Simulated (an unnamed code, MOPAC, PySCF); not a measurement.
Dissociation curve of SMILES FC (CH3F). The C1–H5 bond (C1 also carries F, H, H; H5 carries nothing else) is pulled apart rigidly from the PBE0/def2-TZVP optimised geometry.

- RKS-PBE = restricted PBE/cc-pVTZ run with the unnamed code
- PM3, restricted, heats of formation (MOPAC)
- CASSCF(2,2)/cc-pVTZ (unnamed code)
- RHF/3-21G = restricted Hartree-Fock/3-21G run with PySCF
- UHF/LANL2DZ = unrestricted Hartree-Fock/LANL2DZ run with PySCF

Energies are in eV, each relative to the lowest point of its own curve near equilibrium.

```csv
R / Å,RKS-PBE,PM3,"CASSCF(2,2)",RHF/3-21G,UHF/LANL2DZ
0.87,1.336,1.218,1.357,1.265,1.285
0.93,0.639,0.585,0.649,0.563,0.574
0.98,0.286,0.256,0.291,0.224,0.228
1.04,0.063,(withheld),0.064,0.030,0.030
1.05,0.042,(withheld),0.043,0.016,0.016
1.09,0.000,0.000,0.000,0.000,0.000
1.14,0.020,0.035,0.020,0.057,0.059
1.17,0.063,0.087,0.063,0.123,0.128
1.19,0.102,(withheld),0.103,0.178,0.185
1.27,0.321,0.373,0.325,0.461,0.483
1.36,0.650,0.720,0.656,0.861,0.905
1.48,1.149,1.259,1.157,1.459,1.538
1.66,1.920,2.208,1.911,2.401,2.510
1.79,2.445,2.965,2.406,3.075,3.007
1.96,3.067,3.928,2.960,3.921,3.389
2.17,3.726,4.947,3.485,4.884,3.632
2.39,4.292,5.814,3.861,5.785,3.752
2.69,4.886,6.735,4.155,6.842,3.821
3.01,(withheld),7.435,4.298,7.769,3.848
3.26,5.600,7.830,4.349,8.364,(withheld)
3.84,(withheld),8.427,4.387,9.351,3.864
```

What belongs in the gaps?


- 1.04, PM3: 0.049
- 1.05, PM3: 0.031
- 1.19, PM3: 0.132
- 3.01, RKS-PBE: 5.341
- 3.26, UHF/LANL2DZ: 3.856
- 3.84, RKS-PBE: 5.976

The restricted form behind RKS-PBE, PM3, RHF/3-21G keeps the bonding electrons paired and can't separate into open-shell fragments. The unrestricted determinant behind UHF/LANL2DZ is spin-contaminated at 1.66 to 3.84 Å (<S²> up to 1.0, against 0.00 for a pure singlet).
